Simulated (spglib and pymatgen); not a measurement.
## YGeRh in Pnma

Space group Pnma (No. 62); a = 6.9224 Å, b = 4.2939 Å, c = 7.5626 Å, α = β = γ = 90.00°

```
atom  site  symmetry       x       y       z
----  ----  --------  ------  ------  ------
Y       4c       .m.  0.0029  0.2500  0.1956
Ge      4c       .m.  0.2096  0.7500  0.3954
Rh      4c       .m.  0.1548  0.2500  0.5674
```

All Ge atoms are moved by 0.15 Å along [010], the rest is kept.

Give the symmetry of the changed crystal and its independent sites.

Orthorhombic, point group mm2 (order 4, from 8), Pearson symbol oP12. (No energy is implied.) Sites in one of the equivalent settings:

Space group Pna2₁ (No. 33); a = 6.9224 Å, b = 7.5626 Å, c = 4.2939 Å, α = β = γ = 90.00°

```json
[
 {"atom": "Y", "site": "4a", "symmetry": "1", "x": "0.0029", "y": "0.1956", "z": "0.2500"},
 {"atom": "Ge", "site": "4a", "symmetry": "1", "x": "0.2096", "y": "0.3954", "z": "0.7151"},
 {"atom": "Rh", "site": "4a", "symmetry": "1", "x": "0.1548", "y": "0.5674", "z": "0.2500"}
]
```

The structure is the DFT-relaxed one (GGA, GGA+U or r2SCAN) of Materials Project entry mp-1095465. Analysis: spglib and pymatgen, 0.01 Å.
